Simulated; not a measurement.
# Stack of 2H-WSSe under 2H-MoSSe, shifted by two thirds of the diagonal in a perpendicular field, part 2 of 2

Wanted: the out-of-plane response of the stack of 2H-WSSe under 2H-MoSSe, shifted by two thirds of the diagonal. A positive field points along +c.

Plane-wave DFT, PBE-D3(BJ), built-in PAW.

So far. Step 2 (Relaxation): The lattice constant a goes from 3.250 to 3.218 Å.

### Step 3. Single point, field 0, start network

A sawtooth potential applies the field, turning back in the middle of the vacuum. With the dipole correction the typed value is the field outside the slab. The induced dipole is small, so the SCF threshold is tight.

The cell differs from the one that the last finished run ended in (c 51.048 → 27.490 Å).

input.yaml

```yaml
crystal:
  lattice:
    - [3.2182904566, 0.0, 0.0]
    - [-1.6091452283, 2.7871212922, 0.0]
    - [0.0, 0.0, 27.4902149137]
  atoms:
    - { symbol: Se, position: [0.3333333333, 0.6666666667, 0.3273892193] }
    - { symbol: W, position: [0.0, 0.0, 0.3899085177] }
    - { symbol: S, position: [0.3333333333, 0.6666666667, 0.4459784731] }
    - { symbol: Se, position: [0.0, 0.0, 0.5548060216] }
    - { symbol: Mo, position: [0.6666666667, 0.3333333333, 0.6168302316] }
    - { symbol: S, position: [0.0, 0.0, 0.6726107807] }
kpoints:
  mp_grid: { grid: [18, 18, 1] }
  band_path:
    path: [[0, 0, 0], [0.5, 0, 0], [0.33333333, 0.33333333, 0], [0, 0, 0]]
    npoints: 16
hamiltonian:
  xc: pbe
  dispersion: d3bj
scf:
  occupations: { method: fermi_dirac, width: 0.02585 }
  convergence: { dr2_threshold: 1.0e-10 }
efield:
  axis: 3
  dipole_correction: true
  ramp_position: 0.97
  ramp_width: 0.06
  amplitude: 0
output:
  dos: { projected: true, e_range: [-6, 5] }
  write_potential: true
  write_density: true
  volumetric_format: npy
  elf: true
```

The run is started by

```
$ dft run input.yaml --threads 2 --pin off --max-ram 3072MiB --backend cpu --events-out ev --progress --plain --runs-dir out
```

Numbers of over 12 decimals in the logs are rounded to 6 here.

Log:

```text
[...]
Crystal: 6 atoms, lattice volume = 246.581 Å³
Basis set: ecut = 420 eV, 4915 PW (Γ)
Bands: 44, of which v1, the nominal top of the filled ones, is band 36 counted from 1 (35 counted from 0)
Symmetry: 6 space group operations
[...]
k-points: 37 of 324 (time reversal used)
[...]
SCF iter   1: F=—  HF=-28089.762640 eV  |F-HF|=—  |Δ(HF+E_count)|=         —  Δρ=3.98e-3  dr2=1.29e-1  ethr=1.77e-3  p=-0.090 e·Å  D=-6.59e-2 V/Å  ΔV_dip=1.81 eV  dr2_dipole=2.40e-2  V_vac-E_F(+/−)=5.43/3.62 eV  ⟨swp⟩=10.6  Hψ=7554  notcnv=0  defer=5
efield: sawtooth ramp at fractional position 0.9700 (set: `efield.ramp_position`, or a place that a band, a saddle search or an elastic batch's reference lends), width 0.0600; the density the first Hamiltonian is built on has a dipole p = -0.090 e·Å; the dipole correction subtracts the counter field D = -6.59e-2 V/Å, which shifts the + side's vacuum level by +1.81 eV against the − side's; the planar-averaged density in the ramp window peaks in size at 3.1e-5 e/Å³
[...]
SCF iter   2: F=—  HF=-28089.763914 eV  |F-HF|=—  |Δ(HF+E_count)|=   1.27e-3  Δρ=2.51e-3  dr2=5.95e-2  ethr=1.79e-4  p=-0.056 e·Å  D=-4.12e-2 V/Å  ΔV_dip=1.13 eV  dr2_dipole=1.82e-2  V_vac-E_F(+/−)=5.22/4.09 eV  ⟨swp⟩=3.2  Hψ=2731  notcnv=0  defer=95
[...]
SCF iter  13: F=-28089.762114 eV  HF=-28089.762114 eV  |F-HF|=2.91e-11  |Δ(HF+E_count)|=  7.28e-11  Δρ=7.65e-8  dr2=4.04e-11  ethr=1.00e-12  p=-0.075 e·Å  D=-5.50e-2 V/Å  ΔV_dip=1.51 eV  dr2_dipole=1.94e-13  V_vac-E_F(+/−)=5.34/3.83 eV  ⟨swp⟩=9.6  Hψ=5030  notcnv=0
SCF 1 converged in 13 iterations: F = -28089.762114 eV  dr2 = 4.04e-11
[...]
NSCF: frozen V_eff on 49 k-points
efield: sawtooth ramp at fractional position 0.9700 (kept from the solve that this one continues, or follows in the run), width 0.0600; the density the first Hamiltonian is built on has a dipole p = -0.075 e·Å; the dipole correction subtracts the counter field D = -5.50e-2 V/Å, which shifts the + side's vacuum level by +1.51 eV against the − side's; the planar-averaged density in the ramp window peaks in size at 1.2e-5 e/Å³
[...]
SCF converged after 13 iterations
Free energy (F): -28089.762114 eV
[...]
Internal energy: -28089.762114 eV  (E = F + TS)
E sigma→0 (E₀):  -28089.762114 eV
Fermi energy:    3.303105 eV
Dipole field:    D = -0.054955 V/Å  (p = -0.074887 e·Å, saw-weighted, corrected)
Work function:   Φ+ = 5.3404 eV   Φ− = 3.8296 eV
Levels:          The Fermi level and band energies are counted from a zero that moves with the ramp; work functions are not
[...]
--- Band table (eV; the first three rows and the last of 37) ---
  k-point 0: bands = [... 32 lower, 1.4748, 1.4748, 2.1870, 2.8073, 5.0590, 5.0590, 5.3211, 5.3211, ... 4 higher]
  k-point 1: bands = [... 32 lower, 1.4091, 1.4730, 2.2057, 2.7530, 5.0099, 5.1056, 5.1266, 5.3077, ... 4 higher]
  k-point 2: bands = [... 32 lower, 1.2471, 1.4557, 2.1754, 2.5909, 4.6930, 4.9525, 5.0379, 5.2645, ... 4 higher]
  k-point 36: bands = [... 32 lower, -0.2996, 0.4871, 2.1010, 2.6420, 3.9262, 4.2883, 5.1203, 5.3594, ... 4 higher]
```

Run time: 86 s. Hardware: 2 threads of Intel Xeon at 2.50GHz (Skylake/Cascade Lake), shared host; peak memory 0.78 GiB.

The column dr2 measures how far the density is from self-consistency, as an energy; F and HF (Harris–Foulkes) agree once it is small.

Numbers from this step:

| Quantity | Value |
| --- | --- |
| gap on the k-mesh | 1.032 eV |
| dipole along the normal | -0.07489 e·Å |
| gap along the path | 1.032 eV |
| smallest direct gap along the path | 1.284 eV |
| step between the vacuum levels | 1.511 eV |
| ionisation energy, upper face | 5.836 eV |
| electron affinity, upper face | 4.804 eV |
| ionisation energy, lower face | 4.325 eV |
| gap, the smaller of path and mesh | 1.032 eV |

Running mean over a fixed 2.7 Å (it still follows the layers) of the planar mean; the ramp of the sawtooth is left out. Table of electron's electrostatic potential energy less the Fermi level by z:

```csv
z (Å),electron's electrostatic potential energy less the Fermi level (eV)
4,3.83
5,3.83
6,3.78
7,2.79
8,-0.786
9,-5.31
10,-10.7
11,-11.6
12,-8.37
13,-2.34
14,-0.764
15,-3.19
16,-9.55
17,-10.8
18,-9.36
19,-2.11
20,2.68
21,5.18
22,5.33
23,5.34
24,5.34
```

The density of states has structure finer than the step of the table below, so its rows give means over 0.25 eV, whole bins alone (the curve runs from -6 to 2.19 eV). Peaks (eV: height): -5.560: 9.62, -5.500: 10.1, -3.770: 9.59, 1.390: 13.4, 1.640: 9.56, 1.940: 11.0, 2.080: 9.21.

The density of states by energy, zero at the Fermi level of the run, which the smearing sets inside the gap; means over each step:

energy (eV), density of states (states/eV a cell) and a bar:
```
    -5.75        4.5 ###############
    -5.50        7.2 #########################
    -5.25        3.4 ###########
    -5.00        2.1 #######
    -4.75        4.5 ###############
    -4.50        6.2 #####################
    -4.25        5.3 ##################
    -4.00        3.7 #############
    -3.75        7.0 ########################
    -3.50        4.9 #################
    -3.25        4.9 #################
    -3.00        5.3 ##################
    -2.75        4.5 ###############
    -2.50        5.5 ###################
    -2.25        5.1 #################
    -2.00        5.7 ####################
    -1.75        3.9 #############
    -1.50        2.7 #########
    -1.25        4.3 ###############
    -1.00        2.5 ########
    -0.75        1.1 ####
    -0.50        0.2 #
    -0.25        0.0 
     0.00        0.0 
     0.25        0.0 
     0.50        0.5 ##
     0.75        2.6 #########
     1.00        2.8 #########
     1.25        5.6 ###################
     1.50        7.7 ##########################
     1.75        7.1 ########################
     2.00        8.8 ##############################
```

Projected DOS per atom over height of the atomic layer and energy from the Fermi level. Layers: Se W S Se Mo S from below.

Ten even steps from '_' (0.00 states/eV) to '@' (2.76 states/eV), each cell a mean:
```
..##::::@@--
::%%::::%%..
::##..::##..
..++____..__
__..________
____________
____________
________..__
______..++..
__..__..++::
..==..::::..
..==..==--::
::::..++--==
==--::..::::
++::--..::::
::::::--====
..::::::::--
::--------==
--::--::::::
............
----==::--==
::::::----::
```
Columns: height of the atomic layer (Å) from 9 to 18.5 (not evenly spaced); rows upwards: energy from the Fermi level (eV) from -5.96 to 2.14.

Electronic bands along the path, in eV, zero at the Fermi level of the run, which the smearing sets inside the gap:

```csv
point,band 33,band 34,band 35,band 36,band 37,band 38,band 39,band 40
Γ,-1.83,-1.83,-1.12,-0.50,1.76,1.76,2.02,2.02
halfway,-2.19,-2.07,-1.90,-1.35,0.80,1.33,1.38,1.72
M,-2.17,-2.14,-1.37,-1.31,1.50,1.56,1.78,1.97
halfway,-2.96,-2.57,-1.57,-0.90,1.23,1.37,2.05,2.25
K,-3.60,-2.82,-1.20,-0.66,0.62,0.99,1.82,2.06
halfway,-2.45,-1.95,-1.80,-1.27,0.54,1.14,1.42,1.61
Γ,-1.83,-1.83,-1.12,-0.50,1.76,1.76,2.02,2.02
```

Valence density in the ca plane at fractional y = 0.000, with atoms of W and Se and S within 0.2 Å of it. It is the smooth field of the valence electrons, not physical close to the nuclei.

Values in units of 1e0 e/Å³, 5 rows by 16 columns, each cell a mean:
```
0.0 0.0 0.0 0.0 0.0 0.2 1.0 4.1 0.8 0.1 0.1 4.8 5.2 0.3 0.8 0.9
0.0 0.0 0.0 0.0 0.1 0.4 0.4 0.7 0.4 0.2 0.1 0.3 0.5 0.4 0.4 0.4
0.0 0.0 0.0 0.0 0.1 0.5 0.4 0.3 0.5 0.3 0.1 0.1 0.2 0.6 0.3 0.1
0.0 0.0 0.0 0.0 0.1 0.3 0.5 1.4 0.5 0.2 0.1 0.7 0.8 0.4 0.5 0.6
0.0 0.0 0.0 0.0 0.0 0.1 1.3 4.7 1.0 0.1 0.1 8.4 9.1 0.3 0.8 0.8
```
Columns run along c (16.0 Å, from fractional 0.13 to 0.71 of the cell), rows up along a (3.2 Å). Atoms in or near the plane, at fractional coordinates: W at (0.39, 0.00), Se at (0.55, 0.00), S at (0.67, 0.00).

ELF in the ca plane at fractional y = 0.000, with atoms of W and Se and S within 0.2 Å of it. It is the smooth field of the valence electrons, not physical close to the nuclei.

Ten even steps from '0' (0.00) to '9' (0.86), each cell a mean:
```
00000000000000000012224755732210059963575226
00000000000000001235543466435531028998875224
00000000000000024677775222368875103667652222
00000000000000136888876433578887300123311342
00000000000000135788876333478886201344432332
00000000000000012466763344346753015888863223
00000000000000000123433677633320049986785226
00000000000000000001225723742100069952475226
```
Columns run along c (16.0 Å, from fractional 0.07 to 0.65 of the cell), rows up along a (3.2 Å). Atoms in or near the plane, at fractional coordinates: W at (0.39, 0.00), Se at (0.55, 0.00).

Electrostatic potential energy in the ca plane at fractional y = 0.000, with atoms of W and Se and S within 0.2 Å of it. With pseudopotentials it is smooth inside the atoms' cores, unlike the true potential.

Ten even steps from '0' (-40 eV) to '9' (8 eV), each cell a mean:
```
99997300016899999756655888621127999999999999
99888621147899999865457888863368999999999999
98778876678888999987788767888899999999999999
98667888888778999999988655789999999999999999
98667888888778999998888756789999999999999999
98888754468889999976678877876689999999999999
99988500026899999755546888731148999999999999
99997200005899999657755898612217999999999999
```
Columns run along c (16.0 Å, from fractional 0.29 to 0.88 of the cell; values clipped at the 3rd and 97th percentile), rows up along a (3.2 Å). Atoms in or near the plane, at fractional coordinates: W at (0.39, 0.00), Se at (0.55, 0.00), S at (0.67, 0.00).

The gap is 1.03 eV, with the valence edge 5.84 eV and the conduction edge 4.80 eV under the upper vacuum level. Spin-orbit coupling, left out in this run, matters for the bands of elements this heavy.

### Step 4. Single point, field 0.1 V/Å

Changes to input.yaml since step 3:

```diff
@@ -26,7 +26,6 @@
   dipole_correction: true
-  ramp_position: 0.97
-  ramp_width: 0.06
-  amplitude: 0
+  ramp_position: 0.9545
+  ramp_width: 0.0855
+  amplitude: 0.1
 output:
-  dos: { projected: true, e_range: [-6, 5] }
   write_potential: true
@@ -34,2 +33 @@
   volumetric_format: npy
-  elf: true
```

Log:

```text
[...]
Crystal: 6 atoms, lattice volume = 246.581 Å³
Basis set: ecut = 420 eV, 4915 PW (Γ)
Bands: 44, of which v1, the nominal top of the filled ones, is band 36 counted from 1 (35 counted from 0)
Symmetry: 6 space group operations
[...]
k-points: 37 of 324 (time reversal used)
[...]
k-point 0: bands = [... 32 lower, 1.5194, 1.5194, 2.1955, 2.8353, 5.0262, 5.0262, 5.2806, 5.2806, ... 4 higher]
  k-point 1: bands = [... 32 lower, 1.4535, 1.5064, 2.2164, 2.7830, 4.9753, 5.0739, 5.0844, 5.2656, ... 4 higher]
  k-point 2: bands = [... 32 lower, 1.2909, 1.4725, 2.1833, 2.6297, 4.6478, 4.9256, 5.0033, 5.3032, ... 4 higher]
  k-point 36: bands = [... 32 lower, -0.2732, 0.5332, 2.0630, 2.6863, 3.8892, 4.3325, 5.0836, 5.3890, ... 4 higher]
[key lines of the parts left out:]
SCF converged after 16 iterations
Free energy (F): -28089.757297 eV
Fermi energy:    3.301931 eV
Dipole field:    D = -0.015735 V/Å  (p = -0.021442 e·Å, saw-weighted, corrected)
```

It took 91 s on 2 threads; peak memory 0.78 GiB.

The dipole is -0.0214 e·Å, 0.0534 e·Å from its value without field, and the gap 0.972 eV.

### Step 5. Single point, field -0.1 V/Å

Changes to input.yaml since step 4:

```diff
@@ -28,3 +28,3 @@
   ramp_width: 0.0855
-  amplitude: 0.1
+  amplitude: -0.1
 output:
```

Log:

```text
[...]
Crystal: 6 atoms, lattice volume = 246.581 Å³
Basis set: ecut = 420 eV, 4915 PW (Γ)
Bands: 44, of which v1, the nominal top of the filled ones, is band 36 counted from 1 (35 counted from 0)
Symmetry: 6 space group operations
[...]
k-points: 37 of 324 (time reversal used)
[...]
k-point 0: bands = [... 32 lower, 1.4377, 1.4377, 2.1835, 2.7909, 5.0992, 5.0992, 5.3684, 5.3684, ... 4 higher]
  k-point 1: bands = [... 32 lower, 1.3721, 1.4467, 2.2003, 2.7346, 5.0516, 5.1447, 5.1764, 5.3575, ... 4 higher]
  k-point 2: bands = [... 32 lower, 1.2107, 1.4452, 2.1738, 2.5634, 4.7450, 4.9850, 5.0797, 5.2325, ... 4 higher]
  k-point 36: bands = [... 32 lower, -0.2569, 0.4488, 2.1467, 2.6050, 3.9710, 4.2515, 5.1650, 5.3342, ... 4 higher]
[key lines of the parts left out:]
SCF converged after 16 iterations
Free energy (F): -28089.772274 eV
Fermi energy:    3.312598 eV
Dipole field:    D = -0.094157 V/Å  (p = -0.128307 e·Å, saw-weighted, corrected)
```

It took 88 s on 2 threads; peak memory 0.77 GiB.

The dipole is -0.128 e·Å, -0.0534 e·Å from its value without field, and the gap 1.085 eV.

### Step 6. Response, atoms held

This step: plane-wave DFT, PBE-D3(BJ), built-in PAW; response to a field along the normal, atoms held.

The dipoles give the slope, and the difference of two potentials shows where the field is screened.

This step gave:

- equivalent conductor thickness p/(ε₀AE): 10.78 Å
- distance between the outer atoms: 9.490 Å

Table of dipole of the cell by applied field:

```csv
applied field (V/Å),dipole of the cell (e·Å)
-0.1000,-0.128
0.0000,-0.0749
0.1000,-0.0214
```

Local field over the applied field, running mean. From the potentials at -0.1 and 0.1 V/Å; running mean over 2.8 Å. Table of local field over applied field by z:

```csv
z (Å),local field over applied field
4.5,0.998
5.0,0.994
5.5,0.982
6.0,0.952
6.5,0.884
7.0,0.764
7.5,0.611
8.0,0.448
8.5,0.287
9.0,0.159
9.5,0.0817
10.0,0.0474
10.5,0.0352
11.0,0.0430
11.5,0.0664
12.0,0.108
12.5,0.169
13.0,0.222
13.5,0.245
14.0,0.242
14.5,0.210
15.0,0.150
15.5,0.0903
16.0,0.0533
16.5,0.0362
17.0,0.0360
17.5,0.0578
18.0,0.104
18.5,0.199
19.0,0.338
19.5,0.500
20.0,0.661
20.5,0.806
21.0,0.912
21.5,0.966
22.0,0.988
22.5,0.996
23.0,0.999
```

Electrons, planar mean, per unit field. The induced electron density by z:

```csv
z (Å),induced electron density (e/Å³ per V/Å)
5,2.2e-5
6,1.9e-4
7,0.00127
8,0.00355
9,8.3e-4
10,-8.0e-4
11,3.4e-4
12,-6.5e-4
13,-0.00203
14,0.00135
15,8.5e-4
16,-2.2e-4
17,1.7e-4
18,-4.2e-4
19,-0.00215
20,-0.00226
21,-3.6e-4
22,-4.3e-5
23,-4.5e-6
```

The smaller of the gaps on the path and on the k-mesh, counted as 0 under 0.03 eV. Gap against applied field:

```csv
applied field (V/Å),gap (eV)
-0.1000,1.09
0.0000,1.03
0.1000,0.972
```

By hand: between -0.1 and 0.1 V/Å the dipole changes by 0.1069 e·Å, a slope of 0.5343 e·Å²/V. A perfect conductor of thickness t has p = ε₀AEt, so t = 180.95 × 0.5343 / 8.970 = 10.78 Å (e/ε₀ = 180.95 V·Å, A in Å²).

The induced dipole is that of a conductor 10.78 Å thick.

### Step 7. Summary of results

```json
{"gap without field": "1.03 eV", "ionisation energy, upper face": "5.84 eV", "electron affinity, upper face": "4.80 eV", "step between the vacuum levels": "1.51 eV", "equivalent conductor thickness, atoms held": "10.8 Å"}
```

**Reading.** The induced dipole equals that of a perfect conductor 10.78 Å thick, while the outer atoms lie 9.49 Å apart; an out-of-plane ε follows only once a thickness t is chosen, by 1 − 1/ε = 10.78 Å / t. The two faces differ: the vacuum level above lies 1.51 eV higher than the one below. The gap goes from 1.03 eV to 1.09 eV at -0.1 V/Å. With the field reversed the gap is 0.97 eV at 0.1 V/Å. Semilocal functionals give gaps that are too small, and excitons are not included. Spin-orbit coupling is left out, which matters for the bands of elements this heavy.

[Logs are printed without paths, hosts, clocks, repeated set-up lines and the standing remarks that a program may print on its own settings, such as how far it seeks lower states.]

[Hosts, paths, dates, database ids (printed as entryN), source tags and the programs' standing remarks are cut or masked in the printed files.]

[Maps of the electrostatic potential energy from the program leave out the sawtooth potential of an applied field or a dipole correction, so their vacuum need not be flat; planar profiles and work functions include it.]

[The density of states shown here was stored with 400 of the rows of the run's finer table, so its peaks can read low, often by over a quarter, or be missed, and its means over a window can be off by a tenth or more.]
